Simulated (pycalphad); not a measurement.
**Phase fractions of Al-1.059Cu-0.1825Li (wt.%)**

CALPHAD calculation (pycalphad, COST 507 light-alloy database (1999)), 1 atm. The database dates from 1999; later assessments differ in places, in temperatures and in the compounds included. Phase fractions are per mole of atoms. Diffusion is slow at the low end, where real alloys seldom reach equilibrium.

```json
[
 {"T (K)": "950", "liquid": "1.000", "fcc": "-", "ALCULI_TB": "-", "ALCULI_T1": "-"},
 {"T (K)": "925", "liquid": "0.239", "fcc": "0.761", "ALCULI_TB": "-", "ALCULI_T1": "-"},
 {"T (K)": "900", "liquid": "-", "fcc": "1.000", "ALCULI_TB": "-", "ALCULI_T1": "-"},
 {"T (K)": "650", "liquid": "-", "fcc": "1.000", "ALCULI_TB": "-", "ALCULI_T1": "-"},
 {"T (K)": "625", "liquid": "-", "fcc": "0.997", "ALCULI_TB": "0.003", "ALCULI_T1": "-"},
 {"T (K)": "600", "liquid": "-", "fcc": "0.994", "ALCULI_TB": "0.006", "ALCULI_T1": "-"},
 {"T (K)": "575", "liquid": "-", "fcc": "0.991", "ALCULI_TB": "0.009", "ALCULI_T1": "-"},
 {"T (K)": "550", "liquid": "-", "fcc": "0.989", "ALCULI_TB": "0.011", "ALCULI_T1": "-"},
 {"T (K)": "525", "liquid": "-", "fcc": "0.988", "ALCULI_TB": "0.012", "ALCULI_T1": "-"},
 {"T (K)": "500", "liquid": "-", "fcc": "0.987", "ALCULI_TB": "0.011", "ALCULI_T1": "0.002"},
 {"T (K)": "475", "liquid": "-", "fcc": "0.985", "ALCULI_TB": "0.006", "ALCULI_T1": "0.010"},
 {"T (K)": "450", "liquid": "-", "fcc": "0.983", "ALCULI_TB": "0.001", "ALCULI_T1": "0.016"},
 {"T (K)": "425", "liquid": "-", "fcc": "0.982", "ALCULI_TB": "-", "ALCULI_T1": "0.018"},
 {"T (K)": "400", "liquid": "-", "fcc": "0.982", "ALCULI_TB": "-", "ALCULI_T1": "0.018"}
]
```

Database names, with the compositions (at.%) that they take in these runs: ALCULI_TB: Al 60 Cu 32 Li 8; ALCULI_T1: Al 50 Cu 25 Li 25.
